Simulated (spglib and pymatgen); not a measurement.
## Rb3ClO in Pnma

```cif
data_Cl4O4Rb12
_chemical_formula_sum 'Rb12 Cl4 O4'
_space_group_name_H-M_alt 'Pnma'
_space_group_IT_number 62
_space_group_name_Hall '-P 2ac 2n'
_cell_length_a 8.71372
_cell_length_b 4.32145
_cell_length_c 15.72080
_cell_angle_alpha 90.000
_cell_angle_beta 90.000
_cell_angle_gamma 90.000
loop_
_atom_site_label
_atom_site_type_symbol
_atom_site_symmetry_multiplicity
_atom_site_Wyckoff_symbol
_atom_site_fract_x
_atom_site_fract_y
_atom_site_fract_z
_atom_site_occupancy
Rb1 Rb 4 c 0.02397 0.25000 0.59564 1
Rb2 Rb 4 c 0.16897 0.25000 0.00186 1
Rb3 Rb 4 c 0.30053 0.25000 0.29003 1
Cl1 Cl 4 c 0.08936 0.75000 0.17390 1
O1 O 4 c 0.17233 0.25000 0.43836 1
```

Task: Do the factor-group analysis of the Γ-point phonons.

Result: Point group mmm, 20 atoms in the primitive cell, 60 modes. Γ = 10Ag + 5B1g + 10B2g + 5B3g + 5Au + 10B1u + 5B2u + 10B3u. Acoustic: B1u + B2u + B3u. IR active: 9B1u + 4B2u + 9B3u. Raman active: 10Ag + 5B1g + 10B2g + 5B3g. Silent: 5Au. (Labels as in phonopy's character tables, standard setting.)

Coordinates from mp-755428 of the Materials Project (computed, not measured). Analysis: spglib and pymatgen, 0.01 Å.
